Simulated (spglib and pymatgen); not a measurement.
## Lu2Fe3Si5 in P4/mnc

Space group P4/mnc (No. 128); a = 10.2161 Å, b = 10.2161 Å, c = 5.3696 Å, α = 90.00°, β = 90.00°, γ = 90.00°

```
atom  site  symmetry       x       y       z
----  ----  --------  ------  ------  ------
Lu      8h       m..  0.2376  0.0689  0.0000
Fe      8h       m..  0.3556  0.3763  0.0000
Fe      4d      2.22  0.0000  0.5000  0.2500
Si      8h       m..  0.4775  0.1800  0.0000
Si      8g       ..2  0.1778  0.3222  0.2500
Si      4e       4..  0.0000  0.0000  0.2620
```

Question: How many optical modes are there at Γ, of which symmetry, and which show in IR and Raman spectra?

Answer: Point group 4/mmm, 40 atoms in the primitive cell, 120 modes. Γ = 8A1g + 10A2g + 9B1g + 7B2g + 13Eg + 5A1u + 7A2u + 6B1u + 4B2u + 19Eu. Acoustic: A2u + Eu. IR active: 6A2u + 18Eu. Raman active: 8A1g + 9B1g + 7B2g + 13Eg. Silent: 10A2g + 5A1u + 6B1u + 4B2u. (Labels as in phonopy's character tables, standard setting.)

Structure: Materials Project mp-541557, relaxed with DFT. Analysis: spglib and pymatgen, 0.01 Å.
